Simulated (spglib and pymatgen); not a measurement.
Space group Pnma (No. 62); a = 8.8361 Å, b = 6.7086 Å, c = 4.9774 Å, α = β = γ = 90.00°

| atom | site | symmetry | x | y | z |
|---|---|---|---|---|---|
| Cu | 4a | -1 | 0.0000 | 0.0000 | 0.0000 |
| Se | 4c | .m. | 0.1838 | 0.2500 | 0.4528 |
| O | 4c | .m. | 0.1287 | 0.2500 | 0.7662 |
| O | 8d | 1 | 0.1288 | 0.0422 | 0.3034 |
| O | 4c | .m. | 0.3757 | 0.2500 | 0.4184 |

Q: Compute the powder pattern for Cu Kα radiation (λ = 1.54184 Å).

A: Simulated powder pattern, Cu Kα, λ = 1.54184 Å (kinematic, ideal powder, no thermal factors, no anomalous dispersion; the 30 strongest lines at most, above 1 %, up to 2θ = 90°):

```tsv
2θ (°)	d (Å)	I/Imax (%)	hkl
20.48	4.337	21	(101)
22.24	3.997	5.1	(011)
24.12	3.690	36	(210)
24.44	3.642	100	(111)
33.54	2.672	49	(220)
33.78	2.653	43	(121)
35.41	2.535	54	(301)
36.09	2.489	14	(002)
37.55	2.396	11	(102)
38.23	2.354	5.1	(221)
43.11	2.098	11	(410)
45.64	1.988	14	(131)
46.59	1.949	4.1	(122)
49.40	1.845	6.9	(420)
50.09	1.821	26	(222)
54.73	1.677	14	(040)
55.63	1.652	6.0	(402)
57.19	1.611	5.0	(013)
57.45	1.604	5.6	(412)
62.24	1.492	23	(521)
62.69	1.482	7.5	(422)
63.13	1.473	4.7	(600)
63.43	1.467	11	(123)
64.46	1.446	4.8	(303)
66.89	1.399	15	(341)
67.32	1.391	5.7	(042)
73.95	1.282	4.3	(151)
74.93	1.267	4.0	(602)
85.30	1.138	4.1	(523)
89.51	1.095	4.6	(343)
```

Structure: Materials Project mp-554040, relaxed with DFT. (spglib and pymatgen; tolerance 0.01 Å.)
